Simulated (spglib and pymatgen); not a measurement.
```cif
data_Se6Sm3Tl3
_chemical_formula_sum 'Sm3 Tl3 Se6'
_space_group_name_H-M_alt 'R-3m :H'
_space_group_IT_number 166
_space_group_name_Hall '-R 3 2"'
_cell_length_a 4.25792
_cell_length_b 4.25792
_cell_length_c 23.16544
_cell_angle_alpha 90.000
_cell_angle_beta 90.000
_cell_angle_gamma 120.000
loop_
_atom_site_label
_atom_site_type_symbol
_atom_site_symmetry_multiplicity
_atom_site_Wyckoff_symbol
_atom_site_fract_x
_atom_site_fract_y
_atom_site_fract_z
_atom_site_occupancy
Sm1 Sm 3 a 0.00000 0.00000 0.00000 1
Tl1 Tl 3 b 0.00000 0.00000 0.50000 1
Se1 Se 6 c 0.00000 0.00000 0.26372 1
```

**Question.** Treat the ions as point charges Sm +3, Tl +1, Se -2: what are the Madelung potentials and the lattice sum per formula unit?

**Answer.** Ewald energy -72.51 eV per SmTlSe2 (-6997 kJ/mol). Potentials: Sm (3a) -22.20 V, Tl (3b) -10.15 V, Se (6c) 17.07 V (zero of potential: the cell average). This is the point-charge term alone, without repulsion, polarisation or covalency.

Structure: Materials Project mp-999137, relaxed with DFT. Analysis: spglib and pymatgen, 0.01 Å.
